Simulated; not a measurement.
Defect migration in Si2N2O (Cmc2_1): interstitial H, charge state +1. All values below come from PBE, PAW (plane waves to 420 eV).

80-site cell at the relaxed PBE lattice, the Γ point alone, smearing 0.01 eV, spin-restricted, no finite-size correction. No zero-point or tunnelling terms. The charge state is imposed; whether it is stable for some Fermi level was not computed. Sites that were not tried may lie lower.

The step: one H atom jumps by itself; the atom moves 1.91 Å along (0.05, 0.32, -0.13) of the unit cell; the moving atom starts with neighbours N at 1.04 Å and ends with N at 1.04; O at 2.13; Si at 2.16 Å. On the band's own sampling the forward barrier is 1.57 eV. Harmonic modes of the moving H atom alone, all others held, come from finite differences of 0.015 Å. The saddle point's order was not checked.

Question: Which three frequencies does the atom have at the start and at the saddle point?

Answer: start 31.7, 32.3, 93.8 THz; saddle point 45.2i, 38.1 and 49.0 THz.

Question: What attempt frequency and zero-point change of the barrier follow from these modes alone, and what classical rate at 300 K?

Answer: ν = (31.7 × 32.3 × 93.8) / (38.1 × 49.0) ≈ 51 THz. The zero-point energy changes the barrier by h/2 × (87.1 − 157.8) THz = -0.146 eV. The classical rate is ν exp(−1.57/0.0259) ≈ 2e-13 s⁻¹. One atom's modes give a rough prefactor, not that of the whole cell.
